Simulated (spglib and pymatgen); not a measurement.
```cif
data_Ca20Pt12
_chemical_formula_sum 'Ca20 Pt12'
_space_group_name_H-M_alt 'I4/mcm'
_space_group_IT_number 140
_space_group_name_Hall '-I 4 2c'
_cell_length_a 11.43277
_cell_length_b 11.43277
_cell_length_c 5.95705
_cell_angle_alpha 90.000
_cell_angle_beta 90.000
_cell_angle_gamma 90.000
loop_
_atom_site_label
_atom_site_type_symbol
_atom_site_symmetry_multiplicity
_atom_site_Wyckoff_symbol
_atom_site_fract_x
_atom_site_fract_y
_atom_site_fract_z
_atom_site_occupancy
Ca1 Ca 16 k 0.08306 0.21101 0.00000 1
Ca2 Ca 4 b 0.00000 0.50000 0.25000 1
Pt1 Pt 8 h 0.34449 0.15551 0.00000 1
Pt2 Pt 4 a 0.00000 0.00000 0.25000 1
```

Problem. What layers does a cut along (100) meet, and what is the surface unit cell?

Solution. Surface mesh 5.957 Å × 11.433 Å, angle 90.0°, area 68.11 Å². The stacking repeats (up to a lateral shift) every 5.716 Å. Layers (atoms within 0.1 Å grouped), per mesh:

| layer | height (Å) | atoms | gap to next (Å) |
|---|---|---|---|
| 1 | 0.00 | Ca2 Pt2 | 0.95 |
| 2 | 0.95 | Ca2 | 0.83 |
| 3 | 1.78 | Pt2 | 0.63 |
| 4 | 2.41 | Ca2 | 0.89 |
| 5 | 3.30 | Ca2 | 0.63 |
| 6 | 3.94 | Pt2 | 0.83 |
| 7 | 4.77 | Ca2 | 0.95 |

Structure: Materials Project mp-1105651, relaxed with DFT. Analysis: spglib and pymatgen, 0.01 Å.
